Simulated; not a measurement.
Unnamed-code run on the (001) slab of Ru (cut from a parent of space group no. 194; 4 atoms in the cell): self-consistent single point.

Level of theory: PBE, PAW files (plane waves; the unnamed code).

```
CELL_PARAMETERS angstrom
      2.70187     0.00000     0.00000
     -1.35093     2.33989     0.00000
      0.00000     0.00000    20.40070
ATOMIC_POSITIONS crystal
  Ru 0.66667 0.33333 0.34313
  Ru 0.33333 0.66667 0.44771
  Ru 0.66667 0.33333 0.55229
  Ru 0.33333 0.66667 0.65687
```

Reference input (self-consistent single point, DFT, PBE, plane waves, PAW files): basis.ecutwfc = 30.9 Ry; kpoints.mp_grid.grid = 13 13 1; hamiltonian.xc = pbe; hamiltonian.pseudopotentials = {kind: paw} (the program's default PAW files); scf.occupations.method = fermi_dirac; scf.occupations.width = 0.0073 Ry. This run's input differs from it in these lines:

Input for the unnamed code:
```diff
@@ -13,3 +13,3 @@
 kpoints:
-  mp_grid: { grid: [13, 13, 1] }
+  mp_grid: { grid: [31, 31, 1] }
 hamiltonian:
```

Log, with long lists cut:

```
SCF iter   1: F=—  HF=-23515.446638 eV  |F-HF|=—  |Δ(HF+E_count)|=         —  Δρ=7.55e-2  dr2=1.04e1  ethr=3.10e-3  ⟨swp⟩=7.8  Hψ=16544  notcnv=0
all-band conjugate gradients solve this SCF's bands
preconditioner: auto → LDOS
SCF iter   2: F=—  HF=-23515.681166 eV  |F-HF|=—  |Δ(HF+E_count)|=   2.35e-1  Δρ=7.69e-2  dr2=9.81e0  ethr=3.10e-3  ⟨swp⟩=3.9  Hψ=10691  notcnv=0
   [... lines left out ...]
SCF iter   7: F=—  HF=-23512.893097 eV  |F-HF|=—  |Δ(HF+E_count)|=   9.46e-5  Δρ=7.79e-5  dr2=1.03e-5  ethr=2.42e-7  ⟨swp⟩=2.1  Hψ=5061  notcnv=0
SCF iter   8: F=—  HF=-23512.893073 eV  |F-HF|=—  |Δ(HF+E_count)|=   2.39e-5  Δρ=2.26e-5  dr2=1.10e-6  ethr=1.61e-8  ⟨swp⟩=2.7  Hψ=7082  notcnv=0
SCF iter   9: F=—  HF=-23512.893073 eV  |F-HF|=—  |Δ(HF+E_count)|=   4.93e-7  Δρ=8.70e-6  dr2=1.32e-7  ethr=1.72e-9  ⟨swp⟩=2.6  Hψ=5694  notcnv=0
SCF iter  10: F=-23512.893073 eV  HF=-23512.893073 eV  |F-HF|=2.34e-9  |Δ(HF+E_count)|=   1.35e-8  Δρ=1.63e-6  dr2=5.87e-9  ethr=1.56e-10  ⟨swp⟩=7.0  Hψ=15590  notcnv=0
SCF 1 converged in 10 iterations: F = -23512.893073 eV  dr2 = 5.87e-9
Free energy (F): -23512.893073 eV
Internal energy: -23512.733638 eV  (E = F + TS)
E sigma→0 (E₀):  -23512.813356 eV
Entropy (-TS):   -0.159435 eV (-39.859 meV/atom)
Fermi energy:    6.949292 eV
--- Forces (eV/Å), atoms counted from 1 ---
  atom   1  Ru     0.00000000     0.00000000     0.44345799
  atom   2  Ru     0.00000000    -0.00000000    -0.58591431
  atom   3  Ru    -0.00000000     0.00000000     0.58591431
  atom   4  Ru    -0.00000000     0.00000000    -0.44345799
--- Stress (GPa, compression-positive) ---
       -2.194206       0.000000       0.000000
        0.000000      -2.194206      -0.000000
        0.000000      -0.000000      -1.970918
  P = ⅓ Tr σ = -2.1198 GPa (-21.198 kbar)
  The stress holds the Pulay correction. Without it, at fixed plane waves, as pw.x and ABINIT print it: P = -2.2107 GPa
```

The run converged in 10 iterations. Against the reference run the free energy goes up by 1.2 meV/atom and the largest force moves little (0.583 to 0.586 eV/Å).

The starting cell has typed, rounded lattice constants, without a prior relaxation at this level. The slab is cut from that crystal, and its faces are unrelaxed. Its lattice was rescaled by up to half a per cent. Spin polarisation is off.

Cost on one core of a shared machine: roughly 40 s.
